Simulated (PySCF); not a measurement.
Gas-phase reaction: 2 SnCl3 + 4 I2 = 2 SnI4 + 3 Cl2

Computed with PySCF and rigid-rotor harmonic-oscillator thermochemistry at 1 bar. † marks an energy on the PBE0/def2-TZVP geometry and frequencies. MP2 and CCSD(T) freeze the core. Open shells (unrestricted): SnCl3 (multiplicity 2); the rest are closed-shell singlets. I, Sn: scalar-relativistic def2 core potential, no spin-orbit coupling. SnCl3: computed as isolated molecules; such fragments, hydroxides, amides, oligomers or adducts are transient or little studied in the gas. MP2 isn't extrapolated to the basis-set limit; its ΔH°(298 K) is 20.1 kJ in def2-SVP and -27.4 kJ in def2-TZVPP. CCSD(T) isn't extrapolated to the basis-set limit. The harmonic model lacks anharmonicity and excited electronic states, which grow with temperature; levels with a mode under 35 cm⁻¹ are left out. Soft modes under 120 cm⁻¹ make the harmonic entropy rough for SnCl3, SnI4.

ΔH° and ΔS° at 298 K: CCSD(T)/def2-SVP† 38 kJ, -179 J/K; HF/def2-TZVP† 150 kJ, -179 J/K; M06-2X/def2-TZVP† 69 kJ, -179 J/K; MP2/def2-SVP† 20 kJ, -179 J/K.

With the heat capacities included, give log10 K (1 bar) at 600, 1000, 1200, 1600, 1800 K from CCSD(T)/def2-SVP†, HF/def2-TZVP†, M06-2X/def2-TZVP†, MP2/def2-SVP†.


| T (K) | CCSD(T)/def2-SVP† | HF/def2-TZVP† | M06-2X/def2-TZVP† | MP2/def2-SVP† |
|---|---|---|---|---|
| 600 | -12.6 | -22.3 | -15.2 | -11.0 |
| 1000 | -11.1 | -16.9 | -12.6 | -10.1 |
| 1200 | -10.7 | -15.5 | -12.0 | -9.9 |
| 1600 | -10.1 | -13.7 | -11.1 | -9.5 |
| 1800 | -9.9 | -13.1 | -10.8 | -9.4 |
